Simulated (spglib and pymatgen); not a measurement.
NdPbAu: hexagonal, a = 4.8945 Å, b = 4.8945 Å, c = 7.7066 Å, α = 90.00°, β = 90.00°, γ = 120.00°.

Q: Give the spacings of the planes (301) and (111) and the angle between them.

A: d(301) = 1.390 Å, d(111) = 2.332 Å, angle between normals 30.0°; both lie in the zone [-1 -2 3].

Q: Give the spacings of the planes (3 -2 0) and (112) and the angle between them.

A: d(3 -2 0) = 1.602 Å, d(112) = 2.066 Å, angle between normals 74.0°; both lie in the zone [-4 -6 5].

Q: Compute d for (2 -2 1) and (210) and their interplanar angle.

A: d(2 -2 1) = 2.044 Å, d(210) = 1.602 Å, angle between normals 79.5°; both lie in the zone [-1 2 6].

Coordinates from mp-1018825 of the Materials Project (computed, not measured). (spglib and pymatgen; tolerance 0.01 Å.)
